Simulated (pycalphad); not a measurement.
CALPHAD calculation (pycalphad, COST 507 light-alloy database (1999)), 1 atm. These are 1990s assessments: newer ones move some temperatures and phases. Diffusion is slow at the low end, where real alloys seldom reach equilibrium.

Q: How does the equilibrium phase assembly of Zn-8.379Cu (wt.%) change on cooling from 577 °C to 27 °C?

A: 
```csv
T (°C),phases above,phases below
563.5,liquid,hcp + liquid
421.3,hcp + liquid,hcp + hcp (Zn)
```
Changes were sought between steps of 25 K, so a narrower field can be missed.

In Cu-Zn the hcp model also describes the ε phase near CuZn₄.
